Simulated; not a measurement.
**MnSi₂ structure problem**

Space group Fm-3m (No. 225); a = b = c = 5.516 Å, α = β = γ = 90.00°

| atom | site | symmetry | x | y | z |
|---|---|---|---|---|---|
| Mn | 4a | m-3m | 0.0000 | 0.0000 | 0.0000 |
| Si | 8c | -43m | 0.2500 | 0.2500 | 0.2500 |

Problem. List the strongest reflections for Cu Kα radiation (λ = 1.54184 Å).

Solution. Simulated powder pattern, Cu Kα, λ = 1.54184 Å (kinematic, ideal powder, no thermal factors, no anomalous dispersion; the 30 strongest lines at most, above 1 %, up to 2θ = 90°):

```json
[
 {"2θ (°)": "28.02", "d (Å)": "3.184", "I/Imax (%)": "71", "hkl": "(111)"},
 {"2θ (°)": "46.57", "d (Å)": "1.950", "I/Imax (%)": "100", "hkl": "(220)"},
 {"2θ (°)": "55.23", "d (Å)": "1.663", "I/Imax (%)": "28", "hkl": "(311)"},
 {"2θ (°)": "67.98", "d (Å)": "1.379", "I/Imax (%)": "15", "hkl": "(400)"},
 {"2θ (°)": "75.07", "d (Å)": "1.265", "I/Imax (%)": "10", "hkl": "(331)"},
 {"2θ (°)": "86.43", "d (Å)": "1.126", "I/Imax (%)": "31", "hkl": "(422)"}
]
```

Cell and atoms are relaxed ones (PBE, magnetic, in a state not proven the lowest, no dispersion term). These elements were put into this structure type; it need not be a real phase. By spglib and pymatgen, symprec 0.01 Å.
